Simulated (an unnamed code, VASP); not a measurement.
## Cross-check of MoSeO between VASP and the unnamed code

Wanted: the spread between two codes on one cell, functional and k mesh. Of the first pair: The structure shown is the start of the unnamed-code relaxation below; VASP solves that cell, so the two are compared at the walk's first step.

Main program and level: unnamed code; plane waves, with VASP 6.6.1 beside it; PBE.

**1. Starting point**

The cell holds 3 atoms: 1 Mo, 1 Se and 1 O. Cell: a = 2.951 Å, b = 2.951 Å, c = 29.619 Å, α = 90.0°, β = 90.0°, γ = 120.0°. Vacuum lies along c. The height across the vacuum is the one that the program set for its solve, not the one typed.

**2. The unnamed code: relaxation, PBE**

The unnamed code runs on its default PAW (the set named soft_2) files.

The two programs are compared at the cell with which this relaxation starts, whose forces are those of its first step.

input.yaml reads:

```yaml
crystal:
  lattice:
    - [2.95128919, 0.0, 0.0]
    - [-1.47564459, 2.55589141, 0.0]
    - [0.0, 0.0, 19.20653151]
  atoms:
    - { symbol: Mo, position: [0.0, 0.0, 0.50405145] }
    - { symbol: Se, position: [0.66666667, 0.33333333, 0.42425577] }
    - { symbol: O, position: [0.66666667, 0.33333333, 0.57574423] }
  periodic: [true, true, false]
kpoints:
  mp_grid: { grid: [10, 10, 1] }
scf:
  occupations: { method: fermi_dirac, width: 0.05 }
hamiltonian:
  xc: pbe
  pseudopotentials: { kind: paw }
output:
  forces: true
  stress: true
relax:
  f_tol: 0.02
  max_steps: 50
  cell: {}
```

Run with:

```
$ dft run input.yaml --threads 4 --pin off --max-ram 8192MiB --backend cpu --events-out ev --progress --plain --runs-dir out
```

Numbers of over 12 decimals in the logs are rounded to 6 here.

Log:

```text
Warning: crystal.periodic: the lattice vector that does not repeat stood 0.000° off the slab's normal, 19.207 Å along it as the deck builds it. The run solves the slab on a vector along the normal, 29.619 Å long, with every atom where it was (on the deck's vector they left 16.30 Å outside them, and the widest stretch free of ions among them is 1.53 Å). A fractional position that the run reports is one of the run's ce [...]
crystal.periodic: the lattice vector that does not repeat stood 0.000° off the slab's normal, 19.207 Å along it as the deck builds it. The run solves the slab on a vector along the normal, 29.619 Å long, with every atom where it was (on the deck's vector they left 16.30 Å outside them, and the widest stretch free of ions among them is 1.53 Å). A fractional position that the run reports is one of the run's cell, which [...]
Engine: dft, x86_64-unknown-linux-gnu
Pseudopotentials: kind: paw
Pseudopotential: Mo, paw, valence charge 14, recommended cutoff 420 eV (normal), Mo.paw
Pseudopotential: Se, paw, valence charge 16, recommended cutoff 420 eV (normal), Se.paw
Pseudopotential: O, paw, valence charge 6, recommended cutoff 420 eV (normal), O.paw
Functional definition: PBE
  parameter kappa = 0.804
  parameter beta = 0.066725
  exchange = pbe_x(kappa = kappa, mu = beta*pi^2/3)
  correlation = pbe_c(beta = beta)
Crystal: 3 atoms, lattice volume = 223.422 Å³
Basis set: ecut = 420 eV, 4287 PW (Γ), exchange–correlation on 40×40×400 points (8 copies of the dense FFT grid, shifted against one another)
Bands: 22, of which v1, the nominal top of the filled ones, is band 18 counted from 1 (17 counted from 0)
Symmetry: 6 space group operations
Space group: P3m1 (ITA 156), of the structure as read, at distance tolerance 6.1e-5 Å
k-points: 14 of 100 (time reversal used)
Non-local potential: Mo, projectors of the file, l = 0: 3, l = 1: 2, l = 2: 2, l = 3: 1
Non-local potential: Se, projectors of the file, l = 0: 2, l = 1: 2, l = 2: 3, l = 3: 1
Non-local potential: O, projectors of the file, l = 0: 2, l = 1: 2, l = 2: 1
PAW form: soft (Blöchl's): semilocal exchange-correlation on the pseudo side does not see the compensation charge
PAW one-centre angular grid: Mo, 590 points (default); XC on 64 Gauss nodes
PAW one-centre angular grid: Se, 590 points (default); XC on 64 Gauss nodes
PAW one-centre angular grid: O, 110 points (default); XC on 64 Gauss nodes
Initial density: superposition of atomic densities (neutral atoms: chi_scale 0, normalization atom), corrected by the library's trained network
Initial wavefunctions: pseudopotential atomic-orbital guess
Functional: x = pbe(κ = 0.804, μ = 0.219515), c = pbe(β = 0.066725)
SCF iter   1: F=—  HF=-10992.070775 eV  |F-HF|=—  |Δ(HF+E_count)|=         —  Δρ=7.16e-3  dr2=5.30e-1  ethr=1.77e-3  ⟨swp⟩=14.9  Hψ=2516  notcnv=0
[...]
Initial wavefunctions: pseudopotential atomic-orbital guess (no wavefunctions were taken with the density)
iter 1 solved again at ethr=2.44e-7 eV; its pass at ethr=3.10e-3 eV (dr2=8.78e-5 eV) is discarded
SCF iter   1: F=—  HF=-10993.409619 eV  |F-HF|=—  |Δ(HF+E_count)|=         —  Δρ=4.54e-4  dr2=3.87e-5  ethr=2.44e-7  ⟨swp⟩=6.4  Hψ=3834  notcnv=0
preconditioner: auto → Resta (q_TF=auto, 1.988 Å⁻¹)  ε∞=2.3  [insulator: Δε(μ)=0.889 eV  Ē_g=8.995 eV  σ=0.050 eV  W_gap=1.00  n_scr=18 (ndim 8)  ℏωp=10.2 eV  f_vac=0.788  D(μ)=0.00/eV (n_scr^D=0)  ε∞_Penn≈2.3  vacuum switching on, ρ_ref=5.9e-3 e/Å³]
SCF iter   2: F=—  HF=-10993.414529 eV  |F-HF|=—  |Δ(HF+E_count)|=   4.91e-3  Δρ=2.33e-4  dr2=4.63e-5  ethr=1.07e-7  ⟨swp⟩=3.1  Hψ=507  notcnv=0
SCF iter   3: F=—  HF=-10993.415968 eV  |F-HF|=—  |Δ(HF+E_count)|=   1.44e-3  Δρ=1.54e-4  dr2=3.88e-5  ethr=1.07e-7  ⟨swp⟩=3.0  Hψ=464  notcnv=0
SCF iter   4: F=—  HF=-10993.417069 eV  |F-HF|=—  |Δ(HF+E_count)|=   1.10e-3  Δρ=4.80e-5  dr2=8.80e-6  ethr=1.07e-7  ⟨swp⟩=2.6  Hψ=398  notcnv=0
SCF iter   5: F=—  HF=-10993.417203 eV  |F-HF|=—  |Δ(HF+E_count)|=   1.34e-4  Δρ=1.71e-5  dr2=2.04e-7  ethr=2.45e-8  ⟨swp⟩=2.6  Hψ=438  notcnv=0
SCF iter   6: F=—  HF=-10993.417198 eV  |F-HF|=—  |Δ(HF+E_count)|=   5.32e-6  Δρ=3.66e-6  dr2=1.82e-8  ethr=5.66e-10  ⟨swp⟩=3.7  Hψ=697  notcnv=0
SCF iter   7: F=—  HF=-10993.417200 eV  |F-HF|=—  |Δ(HF+E_count)|=   1.78e-6  Δρ=1.20e-6  dr2=3.47e-9  ethr=5.04e-11  ⟨swp⟩=3.0  Hψ=557  notcnv=0
SCF iter   8: F=—  HF=-10993.417200 eV  |F-HF|=—  |Δ(HF+E_count)|=   5.73e-8  Δρ=2.08e-7  dr2=2.40e-10  ethr=9.63e-12  ⟨swp⟩=3.7  Hψ=711  notcnv=0
SCF iter   9: F=—  HF=-10993.417200 eV  |F-HF|=—  |Δ(HF+E_count)|=   1.41e-8  Δρ=1.10e-7  dr2=6.95e-11  ethr=1.00e-12  ⟨swp⟩=2.5  Hψ=574  notcnv=0
SCF iter  10: F=-10993.417200 eV  HF=-10993.417200 eV  |F-HF|=5.02e-10  |Δ(HF+E_count)|=   2.84e-9  Δρ=2.37e-8  dr2=2.07e-12  ethr=1.00e-12  ⟨swp⟩=9.6  Hψ=2118  notcnv=0
SCF 7 converged in 10 iterations: F = -10993.417200 eV  dr2 = 2.07e-12
relax step   7: F+E_penalty+E_count = -10993.41720002 eV  Δ(F+E_penalty+E_count) = -9.553e-3 eV  max|allowed force component| = 1.002e-3 eV/Å  Δτ_max = 0.0000 Å  P = +0.208 N/m  Ω = 240.855 Å³  fix = [c, alpha, beta]  reactions: c +0.000 N/m  stress off target by 2.08e-1 N/m on what of the cell is left free  SCF on the basis re-selected at this cell (its energy is not comparable with the rows above)  (10 SCF iters)
[...]
relax step   8: F+E_penalty+E_count = -10993.41715487 eV  Δ(F+E_penalty+E_count) = +4.515e-5 eV  max|allowed force component| = 5.741e-4 eV/Å  Δτ_max = 0.0010 Å  P = +0.014 N/m  Ω = 241.310 Å³  energy of the carried Pulay correction = -1.505e-4 eV  fix = [c, alpha, beta]  reactions: c +0.000 N/m  (6 SCF iters, dr2 threshold 6.47e-8 eV, accepted)
[...]
relax step   9: F+E_penalty+E_count = -10993.41730118 eV  Δ(F+E_penalty+E_count) = -1.463e-4 eV  max|allowed force component| = 5.706e-4 eV/Å  Δτ_max = 0.0000 Å  P = +0.015 N/m  Ω = 241.310 Å³  fix = [c, alpha, beta]  reactions: c +0.000 N/m  stress off target by 1.53e-2 N/m on what of the cell is left free  SCF on the basis re-selected at this cell (its energy is not comparable with the rows above)  (8 SCF iters)
basis re-selected at this cell: Δ(F+E_penalty+E_count) = -1.463e-4 eV, ΔP = +0.001 N/m vs the last step (what re-selecting the basis moved, of the pressure what is left beyond the Pulay correction that the steps carried, after the strain that the cell walked since its last selection, with what the two solves' SCF thresholds leave and, on support functions, any second-order correction that the steps lacked; it is no m [...]
SCF converged after 8 iterations
Free energy (F): -10993.417301 eV
Harris-Foulkes:  -10993.417301 eV  (|F-HF|=3.13e-9)
Internal energy: -10993.417292 eV  (E = F + TS)
E sigma→0 (E₀):  -10993.417297 eV
Entropy (-TS):   -0.000009 eV (-0.003 meV/atom)
Fermi energy:    -4.877969 eV
--- Per-component energies (eV) ---
  E_band       = -1134.754749
  E_kinetic    = 733.390636
  E_local      = -89960.620811  (includes V_loc(G=0)·N_el)
  E_nonlocal   = -405.840318
  E_hartree    = 44439.468143
  E_xc         = -361.567923
  E_vxc        = -421.451573  (∫ρ·V_xc dr)
  E_paw        = -5269.509918  (= ΣΔE_a)
  E_vpaw       = 40.829148  (= ΣTr[D̂ρ^β])
  E_aug_tail   = 0.001823  (compensation charges beyond the density's cutoff)
  E_ewald      = 39831.261076
  E_smearing   = -0.000009  (= −TS)
  E_closure    = 0.000000  (closes the sum)
  Σ components = -10993.417301   (vs F -10993.417301, Δ=0.00e0)
--- Forces (eV/Å), atoms counted from 1 ---
  atom   1  Mo    -0.00000000    -0.00000000     0.00045633
  atom   2  Se    -0.00000000    -0.00000000    -0.00057061
  atom   3  O     -0.00000000    -0.00000000     0.00011413
  max |Σ_I F_I| component: 1.52e-7 eV/Å
--- 2D stress c σ (N/m, compression-positive) ---
        0.015320       0.000000       0.000000
        0.000000       0.015320      -0.000000
        0.000000      -0.000000       0.000000
  P = ½ c Tr σ = 0.0153 N/m
--- Relaxed structure (7 steps of the walk, 7 accepted, 2 SCFs on fresh bases) ---
  F+E_penalty+E_count = -10993.41730118 eV   max|allowed force component| = 5.706e-4 eV/Å   (the final SCF, on the basis selected at the relaxed cell)
  cell:  # Å, volume = 241.3097 Å³
    - [3.067156, -3.0000846943003505e-9, 0]
    - [-1.533578, 2.656235, 0]
    - [0, 0, 29.619136]
  atoms:
    - { symbol: Mo, position: [2.3456430311805715e-17, 1.2151926455776047e-18, 0.332519] }
    - { symbol: Se, position: [0.666667, 0.333333, 0.272757] }
    - { symbol: O, position: [0.666667, 0.333333, 0.370027] }
```

It took 27 s on 4 threads of Intel Xeon Platinum 8259CL at 2.50GHz (Skylake/Cascade Lake), shared host; peak memory 0.59 GiB.

The column dr2 measures how far the density is from self-consistency, as an energy; F and HF (Harris–Foulkes) agree once it is small.

**3. VASP: single point, PBE, start cell, pair 1**

The same cell, functional, mesh and smearing now go to VASP, with its own data sets.

Lines of VASP's logs that name or quote its potential files are left out.

INCAR reads:

```
SYSTEM = MoSeO
PREC = Accurate
ENCUT = 520
EDIFF = 1E-06
NELM = 120
ISMEAR = -1
SIGMA = 0.05
LREAL = .FALSE.
ALGO = Normal
GGA = PE
NBANDS = 19
LASPH = .TRUE.
LORBIT = 11
LWAVE = .FALSE.
LCHARG = .FALSE.
ISIF = 2
LDIPOL = .TRUE.
IDIPOL = 3
DIPOL = 0.5 0.5 0.325
LVHAR = .TRUE.
GGA_COMPAT = .FALSE.
EFERMI = MIDGAP
NELMDL = -8
```

POSCAR reads:

```
MoSeO
1.0
    2.9512890000      0.0000000000      0.0000000000
   -1.4756450000      2.5558910000      0.0000000000
    0.0000000000      0.0000000000     29.6191360000
Mo Se O
1 1 1
Direct
    0.0000000000      0.0000000000      0.3268522080
    0.6666669578      0.3333334638      0.2751087000
    0.6666669578      0.3333334638      0.3733414101
```

KPOINTS reads:

```
Automatic mesh
0
Gamma
10 10 1
0 0 0
```

Potentials, in the order of the species: Mo_sv, Se and O (PBE family, release 64).

Run with:

```
$ mpirun -np 1 vasp_std
```

Log:

```text
[banner, memory and clock lines left out]
running    1 mpi-ranks, on    1 nodes
 distrk:  each k-point on    1 cores,    1 groups
 distr:  one band on    1 cores,    1 groups

 POSCAR found type information on POSCAR MoSeO
 POSCAR found :  3 types and       3 ions
 LDA part: xc-table for (Slater+PW92), standard interpolation
 POSCAR, INCAR and KPOINTS ok, starting setup
 FFT: planning ... GRIDC
 FFT: planning ... GRID_SOFT
 FFT: planning ... GRID
 WAVECAR not read
 entering main loop
       N       E                     dE             d eps       ncg     rms          rms(c)
DAV:   1     0.179213956967E+03    0.17921E+03   -0.13463E+04   732   0.105E+03
DAV:   2    -0.866508826605E+01   -0.18788E+03   -0.18225E+03   738   0.242E+02
DAV:   3    -0.240332745688E+02   -0.15368E+02   -0.15292E+02   712   0.677E+01
DAV:   4    -0.241844391959E+02   -0.15116E+00   -0.15086E+00   684   0.748E+00
DAV:   5    -0.241857443066E+02   -0.13051E-02   -0.13040E-02   667   0.710E-01
DAV:   6    -0.241857666871E+02   -0.22380E-04   -0.22377E-04   686   0.898E-02
DAV:   7    -0.241857672300E+02   -0.54288E-06   -0.54301E-06   681   0.125E-02
DAV:   8    -0.241857672446E+02   -0.14561E-07   -0.14099E-07   520   0.203E-03    0.292E+01
DAV:   9    -0.227074288206E+02    0.14783E+01   -0.30656E+01   599   0.361E+01    0.113E+01
DAV:  10    -0.228739512512E+02   -0.16652E+00   -0.43437E+01   673   0.304E+01    0.108E+01
DAV:  11    -0.213736322469E+02    0.15003E+01   -0.49493E+00   654   0.154E+01    0.215E+00
DAV:  12    -0.213999654244E+02   -0.26333E-01   -0.12336E+00   674   0.628E+00    0.154E+00
DAV:  13    -0.213727913408E+02    0.27174E-01   -0.11511E-01   594   0.178E+00    0.699E-01
DAV:  14    -0.213716635427E+02    0.11278E-02   -0.14280E-02   640   0.729E-01    0.341E-01
[...]
DAV:  21    -0.213707057485E+02   -0.21635E-04   -0.11722E-05   546   0.164E-02    0.182E-03
DAV:  22    -0.213707227360E+02   -0.16988E-04   -0.10233E-06   515   0.588E-03    0.116E-03
DAV:  23    -0.213707368707E+02   -0.14135E-04   -0.54602E-07   519   0.308E-03    0.163E-03
DAV:  24    -0.213707411899E+02   -0.43193E-05   -0.35405E-07   530   0.243E-03    0.546E-04
DAV:  25    -0.213707459584E+02   -0.47684E-05   -0.16884E-07   448   0.145E-03    0.428E-04
DAV:  26    -0.213707472538E+02   -0.12954E-05   -0.73707E-08   421   0.120E-03    0.430E-04
DAV:  27    -0.213707482585E+02   -0.10047E-05   -0.43969E-08   444   0.689E-04    0.173E-04
DAV:  28    -0.213707486143E+02   -0.35573E-06   -0.14525E-08   386   0.625E-04
   1 F= -.21370749E+02 E0= -.21370749E+02  d E =-.331041E-09
```

Hardware: 1 MPI rank of AMD EPYC 9R45 (Zen 5), shared host.

(Part 1 of 2 ends here.)

[Lines on the potential files, build, host, timing and source positions are cut from VASP's logs without a mark.]

[Logs are printed without paths, hosts, clocks, repeated set-up lines and the standing remarks that a program may print on its own settings, such as how far it seeks lower states.]

[Hosts, paths, dates, database ids (printed as entryN), source tags and the programs' standing remarks are cut or masked in the printed files.]

[VASP runs that did not converge can be left out without a line of their own.]
